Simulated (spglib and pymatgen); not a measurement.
A powder of Sm₃(Ge₃Pd₁₀)₂ is cubic.

Simulated powder pattern, Cu Kα, λ = 1.54184 Å (kinematic, ideal powder, no thermal factors, no anomalous dispersion; the 18 strongest lines at most, above 1 %, up to 2θ = 90°):

```
2θ (°)  I/Imax (%)
------  ----------
23.68          4.0
32.12           15
35.28           25
37.50          100
40.97           49
42.94           27
43.58           13
48.45           23
59.33          7.3
61.35          4.6
63.33           24
64.79           13
65.27          4.1
68.61          6.3
74.62           25
75.98          8.3
83.12          3.8
86.64          4.8
```

Q: Assign Miller indices and find the cell.

A: Centring F, a = 12.4618 Å, b = 12.4618 Å, c = 12.4618 Å, α = 90.00°, β = 90.00°, γ = 90.00°. Lines: 23.68° (311), 32.12° (420), 35.28° (422), 37.50° (333)+(511), 40.97° (440), 42.94° (531), 43.58° (600)+(442), 48.45° (622), 59.33° (800), 61.35° (644)+(820), 63.33° (660)+(822), 64.79° (751)+(555), 65.27° (662), 68.61° (911)+(753), 74.62° (844), 75.98° (933)+(771), 83.12° (953), 86.64° (11 1 1)+(775). The structure behind the pattern has space group Fm-3m (No. 225); the lines alone need not fix it.

Structure: Materials Project mp-1209001, relaxed with DFT. By spglib and pymatgen, symprec 0.01 Å.
